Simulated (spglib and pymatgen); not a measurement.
Fe$_{7}$C$_{3}$: a form to analyse

This cell was written in a non-standard basis with a shifted origin.

```xyz
20
Lattice="3.4129 -5.9113 4.4948 10.2387 -5.9113 4.4948 -6.8258 0.0000 4.4948" Properties=species:S:1:pos:R:3 pbc="T T T"
C      2.9445    -8.0323     9.6000
C     -0.4684    -4.3267     7.3526
C      5.9500    -8.0323     9.6000
C      5.9500   -10.2380    11.8474
C      4.4472    -5.4295     5.1052
C     -2.3785    -1.0182     2.8578
Fe     9.1134    -9.8587     9.1227
Fe     3.2082    -6.4493     8.3412
Fe    -4.5524    -0.5380     3.8464
Fe     3.1939    -3.9474     4.6279
Fe     1.0343    -5.1943     8.3056
Fe     2.2734    -5.9096     6.0938
Fe     1.0343    -3.7635     6.0938
Fe    -2.3786    -1.7767     4.6279
Fe     9.1133    -8.4115     6.8753
Fe     7.8601   -10.5823    11.3701
Fe     6.6211    -5.9096     6.0938
Fe     1.0344    -1.2534     1.5633
Fe     3.1940    -2.5003     2.3805
Fe     1.0343    -2.6841     3.8464
```

Problem. Reduce this cell to its standard setting and name the space group.

Solution. Hexagonal, point group 6mm, Pearson symbol hP20; the primitive cell holds 20 atoms. Sites, in one of the equivalent choices of origin:

Space group P6₃mc (No. 186); a = b = 6.826 Å, c = 4.495 Å, α = β = 90.00°, γ = 120.00°

```csv
atom,site,symmetry,x,y,z
Fe,6c,.m.,0.0913,0.5456,0.3158
Fe,6c,.m.,0.2448,0.1224,0.4897
Fe,2b,3m.,0.6667,0.3333,0.3079
C,6c,.m.,0.3731,0.1866,0.0959
```

Structure: Materials Project mp-18257, relaxed with DFT. (spglib and pymatgen; tolerance 0.01 Å.)
